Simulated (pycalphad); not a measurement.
All values are pycalphad results on the COST 507 light-alloy database (1999) (1 atm), not direct measurements. The data set is of 1999 and partly superseded. Not assessed as a whole: an extrapolation from subsystems, which can miss ternary compounds. Kinetics are ignored, which matters at the lower temperatures.

Molar enthalpy of Al-0.72Zn-0.25Cu (at.%) in equilibrium (SER reference):

| T (K) | H (kJ/mol) | phases |
|---|---|---|
| 1100 | 34.10 | LIQUID |
| 1060 | 32.83 | LIQUID |
| 1020 | 31.56 | LIQUID |
| 980 | 30.29 | LIQUID |
| 960 | 29.66 | LIQUID |
| 940 | 29.02 | LIQUID |
| 900 | 17.07 | FCC_A1 |
| 880 | 16.41 | FCC_A1 |
| 860 | 15.77 | FCC_A1 |
| 820 | 14.50 | FCC_A1 |
| 780 | 13.27 | FCC_A1 |
| 740 | 12.06 | FCC_A1 |
| 700 | 10.88 | FCC_A1 |
| 660 | 9.72 | FCC_A1 |
| 620 | 8.58 | FCC_A1 |
| 580 | 7.45 | FCC_A1 + ALCU_THETA |
| 540 | 6.31 | FCC_A1 + ALCU_THETA |
| 500 | 5.20 | FCC_A1 + ALCU_THETA |
| 460 | 4.12 | FCC_A1 + ALCU_THETA |
| 420 | 3.06 | FCC_A1 + ALCU_THETA |
| 380 | 2.02 | FCC_A1 + ALCU_THETA |

Cooling from 940 K to 900 K, across the freezing range, releases 12.0 kJ/mol, or 437 J/g. The slope is 32 J/(mol K) in the liquid and 33 J/(mol K) just below the solidus, where it includes any heat of precipitation. Liquidus 929 K, solidus 912 K. Changes were sought between steps of 20 K, so a narrower field can be missed.

Database names, with the compositions (at.%) that they take in these runs: ALCU_THETA: Al 67 Cu 33. FCC_A1 is fcc.
